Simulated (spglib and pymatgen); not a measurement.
Space group I4mm (No. 107); a = b = 4.0966 Å, c = 10.6197 Å, α = β = γ = 90.00°

| atom | site | symmetry | x | y | z |
|---|---|---|---|---|---|
| Ho | 2a | 4mm | 0.0000 | 0.0000 | 0.9954 |
| Al | 2a | 4mm | 0.0000 | 0.0000 | 0.4016 |
| Al | 4b | 2mm. | 0.0000 | 0.5000 | 0.2421 |
| Cu | 2a | 4mm | 0.0000 | 0.0000 | 0.6200 |

Question: List the strongest reflections for Cu Kα radiation (λ = 1.54184 Å).

Answer: Simulated powder pattern, Cu Kα, λ = 1.54184 Å (kinematic, ideal powder, no thermal factors, no anomalous dispersion; the 30 strongest lines at most, above 1 %, up to 2θ = 90°):

| 2θ (°) | d (Å) | I/Imax (%) | hkl |
|---|---|---|---|
| 16.70 | 5.310 | 43 | (002) |
| 23.27 | 3.822 | 48 | (101) |
| 30.87 | 2.897 | 55 | (110) |
| 33.46 | 2.678 | 100 | (103) |
| 33.76 | 2.655 | 8.8 | (004) |
| 35.29 | 2.543 | 98 | (112) |
| 44.22 | 2.048 | 47 | (200) |
| 47.58 | 1.911 | 13 | (202) |
| 48.27 | 1.886 | 45 | (105) |
| 50.56 | 1.805 | 13 | (211) |
| 56.56 | 1.627 | 44 | (213) |
| 56.77 | 1.622 | 8.3 | (204) |
| 61.38 | 1.510 | 15 | (116) |
| 64.32 | 1.448 | 15 | (220) |
| 65.62 | 1.423 | 5.6 | (107) |
| 66.97 | 1.397 | 4.8 | (222) |
| 67.52 | 1.387 | 32 | (215) |
| 69.39 | 1.354 | 2.6 | (301) |
| 70.29 | 1.339 | 2.4 | (206) |
| 71.01 | 1.327 | 4.7 | (008) |
| 73.04 | 1.295 | 9.0 | (310) |
| 74.47 | 1.274 | 9.6 | (303) |
| 74.65 | 1.271 | 3.8 | (224) |
| 75.55 | 1.259 | 21 | (312) |
| 79.41 | 1.207 | 5.7 | (118) |
| 82.56 | 1.168 | 6.1 | (217) |
| 84.31 | 1.149 | 8.7 | (305) |
| 85.67 | 1.134 | 2.3 | (109) |
| 86.06 | 1.130 | 3.2 | (321) |
| 87.58 | 1.114 | 11 | (208) |

Coordinates from mp-1224113 of the Materials Project (computed, not measured). Worked out with spglib and pymatgen to 0.01 Å.
